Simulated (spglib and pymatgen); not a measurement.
Simulated powder pattern, Co Kα, λ = 1.79026 Å (kinematic, ideal powder, no thermal factors, no anomalous dispersion; the 14 strongest lines at most, above 1 %, up to 2θ = 90°):

| 2θ (°) | I/Imax (%) |
|---|---|
| 27.48 | 94 |
| 29.03 | 27 |
| 39.25 | 40 |
| 40.40 | 100 |
| 49.55 | 56 |
| 56.72 | 17 |
| 60.16 | 9.9 |
| 64.15 | 28 |
| 64.97 | 21 |
| 67.37 | 18 |
| 71.92 | 27 |
| 74.22 | 14 |
| 84.40 | 4.3 |
| 87.34 | 11 |

Q: Pick the candidate that matches the pattern.
A. Dy(BC)2, P4/mbm (No. 127), a = b = 5.3301 Å, c = 3.5720 Å, α = β = γ = 90.00°
B. DyRu3C, Pm-3m (No. 221), a = b = c = 4.1347 Å, α = β = γ = 90.00°
C. DyCoC2, Amm2 (No. 38), a = 3.5589 Å, b = 4.4703 Å, c = 5.9650 Å, α = β = γ = 90.00°
D. Dy3PbC, Pm-3m (No. 221), a = b = c = 4.8930 Å, α = β = γ = 90.00°

A: A, Dy(BC)2, P4/mbm (No. 127), a = b = 5.3301 Å, c = 3.5720 Å, α = β = γ = 90.00°

Other candidates: DyCoC2, DFT-relaxed, Materials Project mp-3847; Dy3PbC, DFT-relaxed, Materials Project mp-19818; DyRu3C, DFT-relaxed, Materials Project mp-1206121.

Structure: Materials Project mp-2958, relaxed with DFT. Analysis: spglib and pymatgen, 0.01 Å.
